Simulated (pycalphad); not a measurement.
Source of the numbers: pycalphad with the COST 507 light-alloy database (1999); pressure 1 atm. The data set is of 1999 and partly superseded. Kinetics are ignored, which matters at the lower temperatures.

Molar enthalpy of Al-0.57Zr (at.%) in equilibrium (SER reference):

```json
[
 {"T (K)": "1850", "H (kJ/mol)": "57.33", "phases": "LIQUID"},
 {"T (K)": "1775", "H (kJ/mol)": "54.94", "phases": "LIQUID"},
 {"T (K)": "1700", "H (kJ/mol)": "52.56", "phases": "LIQUID"},
 {"T (K)": "1625", "H (kJ/mol)": "50.18", "phases": "LIQUID"},
 {"T (K)": "1550", "H (kJ/mol)": "47.79", "phases": "LIQUID"},
 {"T (K)": "1475", "H (kJ/mol)": "45.41", "phases": "LIQUID"},
 {"T (K)": "1400", "H (kJ/mol)": "43.03", "phases": "LIQUID"},
 {"T (K)": "1325", "H (kJ/mol)": "40.64", "phases": "LIQUID"},
 {"T (K)": "1250", "H (kJ/mol)": "38.25", "phases": "LIQUID + AL3ZR"},
 {"T (K)": "1175", "H (kJ/mol)": "35.64", "phases": "LIQUID + AL3ZR"},
 {"T (K)": "1100", "H (kJ/mol)": "33.12", "phases": "LIQUID + AL3ZR"},
 {"T (K)": "1025", "H (kJ/mol)": "30.65", "phases": "LIQUID + AL3ZR"},
 {"T (K)": "950", "H (kJ/mol)": "28.23", "phases": "LIQUID + AL3ZR"},
 {"T (K)": "875", "H (kJ/mol)": "15.29", "phases": "FCC_A1 + AL3ZR"},
 {"T (K)": "800", "H (kJ/mol)": "12.91", "phases": "FCC_A1 + AL3ZR"},
 {"T (K)": "725", "H (kJ/mol)": "10.64", "phases": "FCC_A1 + AL3ZR"},
 {"T (K)": "650", "H (kJ/mol)": "8.45", "phases": "FCC_A1 + AL3ZR"},
 {"T (K)": "575", "H (kJ/mol)": "6.33", "phases": "FCC_A1 + AL3ZR"},
 {"T (K)": "500", "H (kJ/mol)": "4.27", "phases": "FCC_A1 + AL3ZR"}
]
```

Cooling from 1325 K to 875 K, across the freezing range, releases 25.4 kJ/mol, or 927 J/g. The slope is 32 J/(mol K) in the liquid and 32 J/(mol K) just below the solidus, where it includes any heat of precipitation. Liquidus 1252 K, solidus 934 K. Changes were sought between steps of 75 K, so a narrower field can be missed.

Database names, with the compositions (at.%) that they take in these runs: AL3ZR: Al 75 Zr 25. FCC_A1 is fcc.
